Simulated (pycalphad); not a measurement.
All values are pycalphad results on the COST 507 light-alloy database (1999) (1 atm), not direct measurements. The data set is of 1999 and partly superseded. Amounts are mole fractions of atoms. Kinetics are ignored, which matters at the lower temperatures.

Task: Give the equilibrium state of Al-8.27Mg-0.44Mn (at.%) at 127 °C.

Result: fcc, fraction 0.768, with 1.9 Mg, <0.01 Mn at.%; ALMG_BETA, fraction 0.174, with 38.9 Mg, no Mn at.%; AL12MN, fraction 0.057, with no Mg, 7.7 Mn at.%.

Task: Give the equilibrium state of Al-8.27Mg-0.44Mn (at.%) at 327 °C.

Result: 
```
T = 600.00 K, P = 101325 Pa, N = 1 mol of atoms
G = -21529 J/mol, H = 8110 J/mol, S = 49.40 J/(mol K)  (SER reference)
chemical potentials (J/mol): Al -20366, Mg -29517, Mn -112757
phase             fraction      x(Al)      x(Mg)      x(Mn)
FCC_A1              0.9693     0.9147     0.0853   1.49e-05
AL6MN               0.0307     0.8571       none     0.1429
```

Database names, with the compositions (at.%) that they take in these runs: AL6MN: Al 86 Mn 14; ALMG_BETA: Al 61 Mg 39; AL12MN: Al 92 Mn 8. FCC_A1 is fcc. An entry "none" or "no" means that the model of the phase leaves that element out.
